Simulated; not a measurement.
# MgH2Se2: complex band structure

A new crystal, MgH2Se2: structure, gap and complex bands. It is built by putting Se for O in the MgH2O2 structure of space group C2, with the volume rescaled by atomic radii. The parent structure comes from the Materials Project.

Method: PBE DFT, plane waves, PAW files, in the first sound run; inputs show where later runs differ.

Report form: the programs' logs are mostly left out.

The structure was built from a prototype and need not be the compound's stable phase.

## Step 1: The structure

The structure is monoclinic, space group C2 (No. 5). Conventional cell: a = 6.493 Å, b = 3.732 Å, c = 5.757 Å, α = 90.00°, β = 94.95°, γ = 90.00°. Nearest to Mg lie 6 Se at 2.47 to 2.50 Å. H has 1 Se at 1.14 Å nearest. Se has 1 H at 1.14 Å and 3 Mg at 2.47 to 2.50 Å nearest. It derives from MgH2O2. Se for O in the MgH2O2 structure of space group C2. Farther neighbours and most contacts between anions are not listed.

## Step 2: Cell and atoms at rest

The substituted atoms don't fit the parent's cell, so cell and atoms relax together. A small smearing keeps the run stable in case the gap closes on the way.

input.yaml

```yaml
crystal:
  lattice:
    - [3.2462651388, -1.8659528039, 0.0]
    - [3.2462651388, 1.8659528039, 0.0]
    - [-0.4967152881, 0.0, 5.7352718662]
  atoms:
    - { symbol: Mg, position: [0.969525, 0.030475, 0.0] }
    - { symbol: H, position: [0.192992, 0.412424, 0.592471] }
    - { symbol: H, position: [0.587576, 0.807008, 0.407529] }
    - { symbol: Se, position: [0.283862, 0.34134, 0.784642] }
    - { symbol: Se, position: [0.65866, 0.716138, 0.215358] }
kpoints:
  mp_grid: { grid: [6, 6, 4] }
scf:
  occupations: { method: gaussian, width: 0.03 }
hamiltonian:
  xc: pbe
output:
  forces: true
  stress: true
relax:
  f_tol: 0.02
  max_steps: 60
  cell: {}
```

Started as:

```bash
dft run input.yaml --threads 2 --pin off --max-ram 4096MiB --backend cpu --events-out ev --progress --plain --runs-dir out
```

Elapsed: 70 s, on 2 threads of Arm Neoverse V2, shared host; peak memory 0.41 GiB.

Step by step:

| step | energy less that of the first step (eV) | largest force component (eV/Å) | pressure (GPa) | volume (Å³) |
| --- | --- | --- | --- | --- |
| 1 | 0.0000 | 15.3305 | 45.96 | 69.48 |
| 2 | -4.1132 | 4.3200 | 16.53 | 78.59 |
| 3 | -4.9767 | 1.3980 | 5.85 | 89.14 |
| 4 | -5.1496 | 0.4112 | -0.19 | 99.58 |
| 5 | -5.1443 | 0.2623 | -0.88 | 100.28 |
| 6 | -5.1619 | 0.1013 | 0.34 | 98.67 |
| 7 | -5.1651 | 0.0230 | 0.00 | 99.27 |
| 8 | -5.1653 | 0.0220 | 0.01 | 98.98 |
| 9 | -5.1660 | 0.0122 | -0.03 | 98.74 |
| 10 | -5.1663 | 0.0039 | -0.01 | 98.52 |
| 11 | -5.1664 | 0.0016 | -0.01 | 98.39 |
| 12* | -5.1999 | 0.0228 | 0.33 | 98.39 |
| 13 | -5.2030 | 0.0236 | 0.02 | 100.75 |
| 14 | -5.1999 | 0.1156 | 0.16 | 102.90 |
| 15 | -5.2037 | 0.0077 | 0.01 | 101.67 |
| 16 | -5.2039 | 0.0102 | 0.01 | 102.81 |
| 17 | -5.2039 | 0.0026 | -0.01 | 103.09 |
| 18 | -5.2039 | 0.0009 | -0.01 | 103.14 |
| 19* | -5.2055 | 0.0027 | -0.01 | 103.14 |

Relaxation steps marked * repeat the geometry before them on a plane-wave basis chosen anew for their cell, so energy and pressure can jump there. Relaxation steps 5, 14 were tried and not accepted.

The run keeps the 2 symmetry operations that it works with, so distortions that break them were not tested.

| cell as run | before | after | change |
| --- | --- | --- | --- |
| a (Å) | 3.744 | 4.236 | +13.1 % |
| b (Å) | 3.744 | 4.236 | +13.1 % |
| c (Å) | 5.757 | 6.635 | +15.3 % |
| α (°) | 94.29 | 90.18 | -4.4 % |
| β (°) | 94.29 | 90.18 | -4.4 % |
| γ (°) | 59.78 | 60.03 | +0.4 % |
| volume (Å³/atom) | 13.90 | 20.63 | +48.4 % |

The atoms that moved most (Å, as changes of fractional coordinates times the final cell):

| atom | dx | dy | dz | length |
| --- | --- | --- | --- | --- |
| H2 | 0.217 | -0.204 | -0.045 | 0.301 |
| H3 | -0.217 | -0.204 | 0.045 | 0.301 |
| Se4 | 0.141 | 0.138 | 0.157 | 0.253 |
| Se5 | -0.141 | 0.138 | -0.157 | 0.253 |
| Mg1 | 0.000 | 0.131 | 0.000 | 0.131 |

The relaxed structure:

```xyz
5
Lattice="3.6648 -2.1189 0.1503 3.6648 2.1189 0.1503 -0.2953 0.0000 6.6287" Properties=species:S:1:pos:R:3 pbc="T T T"
Mg    3.6648   -1.8589    0.1503
H     2.2613    0.2610    3.9736
H     4.7731    0.2610    2.9556
Se    2.2010    0.2603    5.4523
Se    4.8333    0.2603    1.4769
```

This step gave:

```yaml
free_energy: -12895.9853 eV
fermi_energy: 4.356 eV
pressure: -0.005366 GPa
```

The largest force component on a free atom ends at 0.0027 eV/Å.

## Step 3: The bulk crystal and its band edges

The energy window and the wavevectors of the next steps follow from the band edges, so these are searched first, off the mesh as well.

input.yaml

```yaml
crystal:
  lattice:
    - [3.6648129466, -2.1189096857, 0.1502565191]
    - [3.6648129466, 2.1189096857, 0.1502565191]
    - [-0.2952952366, 0.0, 6.6287149909]
  atoms:
    - { symbol: Mg, position: [0.9386416623, 0.0613583377, 0.0] }
    - { symbol: H, position: [0.2704533492, 0.3936520264, 0.5843957813] }
    - { symbol: H, position: [0.6063479736, 0.7295466508, 0.4156042187] }
    - { symbol: Se, position: [0.2714048288, 0.3942328139, 0.8074458043] }
    - { symbol: Se, position: [0.6057671861, 0.7285951712, 0.1925541957] }
kpoints:
  mp_grid: { grid: [8, 8, 4] }
  band_path: { path: [VBM, CBM], npoints: 30 }
scf:
  occupations: { method: fixed }
hamiltonian:
  xc: pbe
output:
  eigenvalues: true
  write_potential: true
  write_density: true
  volumetric_format: npy
```

It took 33 s on 2 threads; peak memory 0.41 GiB; 65 s of CPU time.

This step gave:

```
free energy         : -12895.9860 eV
Fermi energy        : 3.102 eV
gap on the k-mesh   : 2.500 eV
gap on path         : 2.492 eV, by band count; negative where bands overlap
direct gap on path  : 2.556 eV
edge places on path : 0, 0.3389 1/A along the path
```

Electronic bands along the path, in eV, zero at the Fermi level (highest filled level under fixed occupations); v1 is the highest filled band, c1 the lowest empty one:

| point | v4 | v3 | v2 | v1 | c1 | c2 | c3 | c4 |
| --- | --- | --- | --- | --- | --- | --- | --- | --- |
| VBM | -1.71 | -1.09 | -0.94 | 0.01 | 3.56 | 4.25 | 5.28 | 6.55 |
| halfway | -1.03 | -0.83 | -0.38 | -0.02 | 2.90 | 3.75 | 5.22 | 6.74 |
| CBM | -0.71 | -0.70 | -0.06 | -0.06 | 2.50 | 3.43 | 5.23 | 6.87 |

The searched edges give 2.49 eV, against 2.50 eV on the mesh.

## Step 4: Complex bands, plane (001), k-mesh 6×6×4

This step: PBE DFT, plane waves, PAW files; complex bands by layer matching along the plane's normal.

The same crystal is laid in a cell whose first two vectors span the (001) plane (indices of the standard conventional cell, whose axes can be ordered otherwise than in the bulk input). At fixed energy and wavevector in the plane the solver finds all kz, real and complex. A few wavevectors are listed, (0, 0), (-0.1979, -0.1979) and (0.5, 0) in units of the plane's reciprocal vectors; the slowest state needn't be among them.

input.yaml

```yaml
crystal:
  lattice:
    - [4.237819371, 0.0, 0.0]
    - [2.118909686, 3.667891895, 0.0]
    - [0.0, -0.023499647, 6.635247507]
  atoms:
    - { symbol: Mg, position: [0.9386416623, 0.0, 0.0] }
    - { symbol: H, position: [0.6063479736, 0.6641053756, 0.5843957813] }
    - { symbol: H, position: [0.2704533492, 0.3358946244, 0.4156042187] }
    - { symbol: Se, position: [0.6057671861, 0.6656376427, 0.8074458043] }
    - { symbol: Se, position: [0.2714048288, 0.3343623573, 0.1925541957] }
kpoints:
  mp_grid: { grid: [6, 6, 4] }
scf:
  occupations: { method: fixed }
hamiltonian:
  xc: pbe
output:
  eigenvalues: true
  transmission:
    leads: [[0, 0]]
    kpoints: [[0.0, 0.0], [-0.1979, -0.1979], [0.5, 0.0]]
    e_range: [-1.0, 3.49]
    de: 0.09
```

Elapsed: 14 s, on 2 threads; peak memory 0.45 GiB.

Numbers from this step:

```yaml
free_energy: -12895.9853 eV
fermi_energy: 3.108 eV
gap_on_the_k_mesh: 2.495 eV
level_to_which_the_leads_are_filled: 1.247 eV from the Fermi level
decay_constant_at_the_filling_level_zone_centre: 0.2846 Å⁻¹
decay_constant_at_the_filling_level_slowest_listed_point: 0.2846 Å⁻¹
```

K parallel (0, 0); values up to 1.5 1/Å, a degenerate pair printed once or twice; energies at which all values exceed this have no row. The Im kz of the slowest decaying states by energy, zero at the highest filled level on the SCF mesh:

| energy (eV) | decay 1 (Å⁻¹) | decay 2 (Å⁻¹) | decay 3 (Å⁻¹) | decay 4 (Å⁻¹) |
| --- | --- | --- | --- | --- |
| -1.0000 | 0.346 | 0.563 | 0.574 | 0.979 |
| -0.7300 | 0.179 | 0.199 | 0.351 | 0.951 |
| -0.4600 | 0.352 | 0.369 | 0.380 | 0.921 |
| -0.2800 | 0.351 | 0.353 | 0.367 | 0.901 |
| -0.0100 | 0.292 | 0.294 | 0.347 | 0.870 |
| 0.2600 | 0.340 | 0.573 | 0.586 | 0.838 |
| 0.5300 | 0.330 | 0.712 | 0.731 | 0.804 |
| 0.7100 | 0.321 | 0.781 | 0.795 | 0.830 |
| 0.9800 | 0.305 | 0.744 | 0.914 | 0.914 |
| 1.2500 | 0.285 | 0.705 | 0.918 | 0.918 |
| 1.5200 | 0.259 | 0.664 | 0.917 | 0.917 |
| 1.7900 | 0.226 | 0.619 | 0.911 | 0.912 |
| 1.9700 | 0.198 | 0.587 | 0.906 | 0.907 |
| 2.2400 | 0.142 | 0.534 | 0.897 | 0.897 |
| 2.5100 | 0.474 | 0.884 | 0.885 | 1.15 |
| 2.7800 | 0.403 | 0.870 | 0.870 | 1.12 |
| 2.9600 | 0.345 | 0.859 | 0.860 | 1.10 |
| 3.2300 | 0.226 | 0.842 | 0.842 | 1.07 |

K parallel (-0.1979, -0.1979); values up to 1.5 1/Å, a degenerate pair printed once or twice; energies at which all values exceed this have no row. The Im kz of the slowest decaying states by energy, zero at the highest filled level on the SCF mesh:

| energy (eV) | decay 1 (Å⁻¹) | decay 2 (Å⁻¹) | decay 3 (Å⁻¹) | decay 4 (Å⁻¹) |
| --- | --- | --- | --- | --- |
| -1.00 | 0.127 | 0.183 | 0.312 | 1.09 |
| -0.82 | 0.280 | 0.357 | 1.07 | 1.38 |
| -0.64 | 0.280 | 0.290 | 0.391 | 1.05 |
| -0.46 | 0.337 | 0.345 | 0.380 | 1.03 |
| -0.28 | 0.322 | 0.372 | 0.380 | 1.01 |
| -0.10 | 0.0906 | 0.396 | 0.405 | 0.989 |
| -0.01 | 0.406 | 0.415 | 0.978 | 1.30 |
| 0.08 | 0.255 | 0.415 | 0.424 | 0.967 |
| 0.26 | 0.407 | 0.429 | 0.439 | 0.945 |
| 0.44 | 0.439 | 0.450 | 0.486 | 0.922 |
| 0.62 | 0.447 | 0.459 | 0.540 | 0.899 |
| 0.80 | 0.452 | 0.465 | 0.581 | 0.876 |
| 0.98 | 0.455 | 0.469 | 0.613 | 0.853 |
| 1.16 | 0.456 | 0.471 | 0.639 | 0.830 |
| 1.25 | 0.456 | 0.471 | 0.651 | 0.818 |
| 1.43 | 0.453 | 0.471 | 0.671 | 0.794 |
| 1.61 | 0.449 | 0.469 | 0.688 | 0.771 |
| 1.79 | 0.442 | 0.465 | 0.702 | 0.748 |
| 1.97 | 0.431 | 0.460 | 0.715 | 0.726 |
| 2.15 | 0.418 | 0.452 | 0.704 | 0.726 |
| 2.33 | 0.400 | 0.443 | 0.684 | 0.736 |
| 2.51 | 0.378 | 0.432 | 0.664 | 0.745 |
| 2.69 | 0.352 | 0.418 | 0.645 | 0.753 |
| 2.87 | 0.319 | 0.402 | 0.627 | 0.761 |
| 3.05 | 0.280 | 0.383 | 0.608 | 0.768 |
| 3.23 | 0.229 | 0.360 | 0.589 | 0.774 |
| 3.41 | 0.155 | 0.332 | 0.569 | 0.780 |

K parallel (0.5, 0); values up to 1.5 1/Å, a degenerate pair printed once or twice; energies at which all values exceed this have no row. Table of Im kz of the slowest decaying states by energy, zero at the highest filled level on the SCF mesh:

| energy (eV) | decay 1 (Å⁻¹) | decay 2 (Å⁻¹) | decay 3 (Å⁻¹) |
| --- | --- | --- | --- |
| -1.00 | 0.331 | 0.393 | 1.02 |
| -0.91 | 0.341 | 0.392 | 1.01 |
| -0.73 | 0.358 | 0.376 | 0.994 |
| -0.64 | 0.360 | 0.365 | 0.984 |
| -0.55 | 0.336 | 0.371 | 0.974 |
| -0.37 | 0.253 | 0.381 | 0.954 |
| -0.28 | 0.163 | 0.385 | 0.944 |
| -0.19 | 0.388 | 0.933 | - |
| -0.01 | 0.206 | 0.394 | 0.912 |
| 0.08 | 0.286 | 0.396 | 0.902 |
| 0.17 | 0.338 | 0.397 | 0.891 |
| 0.35 | 0.399 | 0.407 | 0.869 |
| 0.44 | 0.399 | 0.432 | 0.858 |
| 0.53 | 0.399 | 0.453 | 0.847 |
| 0.71 | 0.398 | 0.487 | 0.824 |
| 0.80 | 0.397 | 0.500 | 0.812 |
| 0.89 | 0.395 | 0.513 | 0.801 |
| 1.07 | 0.391 | 0.533 | 0.777 |
| 1.16 | 0.389 | 0.542 | 0.764 |
| 1.25 | 0.386 | 0.549 | 0.752 |
| 1.34 | 0.383 | 0.556 | 0.739 |
| 1.52 | 0.375 | 0.568 | 0.713 |
| 1.61 | 0.371 | 0.573 | 0.700 |
| 1.70 | 0.367 | 0.577 | 0.686 |
| 1.88 | 0.357 | 0.584 | 0.658 |
| 1.97 | 0.351 | 0.587 | 0.643 |
| 2.06 | 0.345 | 0.589 | 0.628 |
| 2.24 | 0.331 | 0.595 | - |
| 2.33 | 0.324 | 0.583 | 0.592 |
| 2.42 | 0.316 | 0.565 | 0.594 |
| 2.60 | 0.298 | 0.529 | 0.595 |
| 2.69 | 0.289 | 0.510 | 0.594 |
| 2.78 | 0.278 | 0.490 | 0.594 |
| 2.96 | 0.254 | 0.447 | 0.592 |
| 3.05 | 0.241 | 0.422 | 0.591 |
| 3.14 | 0.225 | 0.396 | 0.590 |
| 3.32 | 0.188 | 0.332 | 0.586 |
| 3.41 | 0.163 | 0.290 | 0.584 |

At the listed wavevectors the last open channel is at -0.01 eV and the next at +2.51 eV on the grid. At +1.25 eV, the grid energy nearest the filling level (the middle of the gap on the SCF mesh), the slowest state at the listed wavevectors decays with κ = 0.285 Å⁻¹, its amplitude falling by e over 3.5 Å. Through 1 nm of this crystal that state's transmission falls by exp(−2 × 0.285 Å⁻¹ × 10 Å) = 0.0034.

## Step 5: Complex bands, plane (100), k-mesh 4×6×6

The same for the (100) plane, at (0, 0), (-0.0052, -0.1979) and (0.5, 0), to see how the decay depends on direction.

input.yaml

```yaml
crystal:
  lattice:
    - [6.63528912, 0.0, 0.0]
    - [0.0, 4.237819371, 0.0]
    - [-0.012990265, 2.118909686, 3.667868892]
  atoms:
    - { symbol: Mg, position: [0.0, 0.9386416623, 0.0] }
    - { symbol: H, position: [0.5843957813, 0.6063479736, 0.6641053756] }
    - { symbol: H, position: [0.4156042187, 0.2704533492, 0.3358946244] }
    - { symbol: Se, position: [0.8074458043, 0.6057671861, 0.6656376427] }
    - { symbol: Se, position: [0.1925541957, 0.2714048288, 0.3343623573] }
kpoints:
  mp_grid: { grid: [4, 6, 6] }
scf:
  occupations: { method: fixed }
hamiltonian:
  xc: pbe
output:
  eigenvalues: true
  transmission:
    leads: [[0, 0]]
    kpoints: [[0.0, 0.0], [-0.0052, -0.1979], [0.5, 0.0]]
    e_range: [-1.0, 3.49]
    de: 0.07
```

The job ended after 66 s (2 threads; peak memory 0.69 GiB; 1.8 min of CPU time).

This step gave:

```yaml
decay_constant_at_the_filling_level_zone_centre: 0.1916 Å⁻¹
decay_constant_at_the_filling_level_slowest_listed_point: 0.1916 Å⁻¹
```

K parallel (0, 0); values up to 1.5 1/Å, a degenerate pair printed once or twice; energies at which all values exceed this have no row. The Im kz of the slowest decaying states by energy, zero at the highest filled level on the SCF mesh:

| energy (eV) | decay 1 (Å⁻¹) | decay 2 (Å⁻¹) | decay 3 (Å⁻¹) | decay 4 (Å⁻¹) |
| --- | --- | --- | --- | --- |
| -1.0000 | 0.768 | 0.894 | 1.09 | 1.18 |
| -0.7200 | 0.677 | 0.870 | 1.06 | 1.19 |
| -0.5100 | 0.125 | 0.176 | 0.587 | 0.851 |
| -0.2300 | 0.187 | 0.197 | 0.389 | 0.826 |
| -0.0200 | 0.0536 | 0.218 | 0.807 | 0.978 |
| 0.2600 | 0.136 | 0.249 | 0.380 | 0.780 |
| 0.4700 | 0.163 | 0.265 | 0.456 | 0.758 |
| 0.7500 | 0.183 | 0.280 | 0.515 | 0.729 |
| 1.0300 | 0.191 | 0.288 | 0.553 | 0.697 |
| 1.2400 | 0.192 | 0.291 | 0.573 | 0.671 |
| 1.5200 | 0.185 | 0.289 | 0.592 | 0.635 |
| 1.7300 | 0.174 | 0.284 | 0.602 | 0.606 |
| 2.0100 | 0.150 | 0.272 | 0.563 | 0.611 |
| 2.2200 | 0.119 | 0.260 | 0.528 | 0.615 |
| 2.5000 | 0.237 | 0.476 | 0.616 | 0.726 |
| 2.7800 | 0.206 | 0.415 | 0.615 | 0.697 |
| 2.9900 | 0.174 | 0.359 | 0.612 | 0.674 |
| 3.2700 | 0.107 | 0.263 | 0.606 | 0.642 |

K parallel (0, 0). The Re kz of states that move upwards by energy, zero at the highest filled level on the SCF mesh:

| energy (eV) | channel 1 (Å⁻¹) | channel 2 (Å⁻¹) | channel 3 (Å⁻¹) |
| --- | --- | --- | --- |
| -1.00 | -0.356 | -0.279 | -0.161 |
| -0.86 | -0.313 | -0.185 | -0.113 |
| -0.79 | -0.292 | -0.129 | -0.0818 |
| -0.65 | -0.250 | - | - |
| -0.51 | -0.208 | - | - |
| -0.37 | -0.165 | - | - |
| -0.30 | -0.141 | - | - |
| -0.16 | -0.0867 | - | - |
| -0.02 | -0.488 | 0.195 | - |
| 0.12 | - | - | - |
| 0.19 | - | - | - |
| 0.33 | - | - | - |
| 0.47 | - | - | - |
| 0.54 | - | - | - |
| 0.68 | - | - | - |
| 0.82 | - | - | - |
| 0.96 | - | - | - |
| 1.03 | - | - | - |
| 1.17 | - | - | - |
| 1.31 | - | - | - |
| 1.45 | - | - | - |
| 1.52 | - | - | - |
| 1.66 | - | - | - |
| 1.80 | - | - | - |
| 1.94 | - | - | - |
| 2.01 | - | - | - |
| 2.15 | - | - | - |
| 2.29 | - | - | - |
| 2.36 | - | - | - |
| 2.50 | 0.0181 | - | - |
| 2.64 | 0.0962 | - | - |
| 2.78 | 0.140 | - | - |
| 2.85 | 0.159 | - | - |
| 2.99 | 0.194 | - | - |
| 3.13 | 0.229 | - | - |
| 3.27 | 0.264 | - | - |
| 3.34 | 0.281 | - | - |
| 3.48 | 0.0695 | 0.319 | - |

K parallel (-0.0052, -0.1979); values up to 1.5 1/Å, a degenerate pair printed once or twice; energies at which all values exceed this have no row. Table of Im kz of the slowest decaying states by energy, zero at the highest filled level on the SCF mesh:

| energy (eV) | decay 1 (Å⁻¹) | decay 2 (Å⁻¹) | decay 3 (Å⁻¹) | decay 4 (Å⁻¹) |
| --- | --- | --- | --- | --- |
| -1.0000 | 0.0284 | 0.0288 | 0.387 | 0.876 |
| -0.7200 | 0.0284 | 0.199 | 0.200 | 0.861 |
| -0.5100 | 0.0472 | 0.290 | 0.291 | 0.850 |
| -0.2300 | 0.0791 | 0.361 | 0.361 | 0.834 |
| -0.0200 | 0.392 | 0.393 | 0.822 | 1.11 |
| 0.2600 | 0.179 | 0.179 | 0.419 | 0.420 |
| 0.4700 | 0.228 | 0.228 | 0.432 | 0.433 |
| 0.7500 | 0.270 | 0.271 | 0.443 | 0.443 |
| 1.0300 | 0.299 | 0.299 | 0.448 | 0.448 |
| 1.2400 | 0.314 | 0.315 | 0.448 | 0.448 |
| 1.5200 | 0.328 | 0.328 | 0.445 | 0.445 |
| 1.7300 | 0.334 | 0.335 | 0.440 | 0.441 |
| 2.0100 | 0.337 | 0.338 | 0.431 | 0.431 |
| 2.2200 | 0.336 | 0.337 | 0.421 | 0.422 |
| 2.5000 | 0.329 | 0.331 | 0.405 | 0.405 |
| 2.7800 | 0.315 | 0.318 | 0.384 | 0.385 |
| 2.9900 | 0.298 | 0.302 | 0.366 | 0.366 |
| 3.2700 | 0.165 | 0.335 | 0.336 | 0.352 |

K parallel (0.5, 0); values up to 1.5 1/Å, a degenerate pair printed once or twice; energies at which all values exceed this have no row. Im kz of the slowest decaying states against energy, zero at the highest filled level on the SCF mesh:

| energy (eV) | decay 1 (Å⁻¹) | decay 2 (Å⁻¹) | decay 3 (Å⁻¹) | decay 4 (Å⁻¹) |
| --- | --- | --- | --- | --- |
| -1.0000 | 0.697 | 0.863 | 1.03 | - |
| -0.7200 | 0.590 | 0.853 | 1.02 | - |
| -0.5100 | 0.116 | 0.162 | 0.474 | 0.843 |
| -0.2300 | 0.185 | 0.190 | 0.829 | 0.986 |
| -0.0200 | 0.0989 | 0.217 | 0.219 | 0.817 |
| 0.2600 | 0.189 | 0.247 | 0.402 | 0.799 |
| 0.4700 | 0.225 | 0.264 | 0.463 | 0.785 |
| 0.7500 | 0.256 | 0.280 | 0.515 | 0.764 |
| 1.0300 | 0.274 | 0.291 | 0.549 | 0.741 |
| 1.2400 | 0.283 | 0.296 | 0.567 | 0.722 |
| 1.5200 | 0.289 | 0.298 | 0.584 | 0.694 |
| 1.7300 | 0.291 | 0.296 | 0.593 | 0.672 |
| 2.0100 | 0.290 | 0.600 | 0.640 | 0.795 |
| 2.2200 | 0.284 | 0.603 | 0.613 | 0.771 |
| 2.5000 | 0.272 | 0.573 | 0.604 | 0.737 |
| 2.7800 | 0.255 | 0.528 | 0.602 | 0.699 |
| 2.9900 | 0.236 | 0.241 | 0.489 | 0.598 |
| 3.2700 | 0.199 | 0.220 | 0.427 | 0.591 |

At the listed wavevectors the last open channel is at -0.02 eV and the next at +2.50 eV on the grid. At +1.24 eV, the grid energy nearest the filling level (the middle of the gap on the SCF mesh), the slowest state at the listed wavevectors decays with κ = 0.192 Å⁻¹, its amplitude falling by e over 5.2 Å; the first such run, plane (001), gave 0.285 Å⁻¹.

## Step 6: Band edges at another level, cutoff 900 eV

This step: PBE DFT, plane waves, JTH PAW files.

The edges again with JTH files, at the same atoms. Against that run the cutoff is 900 eV against 420.

input.yaml

```yaml
crystal:
  lattice:
    - [3.6648129466, -2.1189096857, 0.1502565191]
    - [3.6648129466, 2.1189096857, 0.1502565191]
    - [-0.2952952366, 0.0, 6.6287149909]
  atoms:
    - { symbol: Mg, position: [0.9386416623, 0.0613583377, 0.0] }
    - { symbol: H, position: [0.2704533492, 0.3936520264, 0.5843957813] }
    - { symbol: H, position: [0.6063479736, 0.7295466508, 0.4156042187] }
    - { symbol: Se, position: [0.2714048288, 0.3942328139, 0.8074458043] }
    - { symbol: Se, position: [0.6057671861, 0.7285951712, 0.1925541957] }
kpoints:
  mp_grid: { grid: [8, 8, 4] }
  band_path: { path: [VBM, CBM], npoints: 30 }
scf:
  occupations: { method: fixed }
hamiltonian:
  xc: pbe
  pseudopotentials: { kind: paw, source: jth }
output:
  eigenvalues: true
```

Wall time 58 s (2 threads); peak memory 0.72 GiB; 1.9 min of CPU time.

This step gave:

```yaml
free_energy: -7109.5455 eV
fermi_energy: 2.154 eV
gap_on_the_k_mesh: 2.502 eV
gap_on_path: 2.494 eV, by band count; negative where bands overlap
direct_gap_on_path: 2.558 eV
```

Electronic bands along the path, in eV, zero at the Fermi level (highest filled level under fixed occupations); v1 is the highest filled band, c1 the lowest empty one:

| point | v4 | v3 | v2 | v1 | c1 | c2 | c3 | c4 |
| --- | --- | --- | --- | --- | --- | --- | --- | --- |
| VBM | -1.71 | -1.09 | -0.94 | 0.01 | 3.56 | 4.24 | 5.28 | 6.57 |
| halfway | -1.03 | -0.83 | -0.38 | -0.02 | 2.90 | 3.74 | 5.22 | 6.75 |
| CBM | -0.71 | -0.70 | -0.06 | -0.06 | 2.50 | 3.41 | 5.24 | 6.87 |

The searched edges give 2.49 eV, against 2.50 eV on the mesh.

[end of part 1 of 2]

[Logs are printed without paths, hosts, clocks, repeated set-up lines and the standing remarks that a program may print on its own settings, such as how far it seeks lower states.]

[Hosts, paths, dates, database ids (printed as entryN), source tags and the programs' standing remarks are cut or masked in the printed files.]

[New means built here by substitution; the compound itself may be known and measured.]
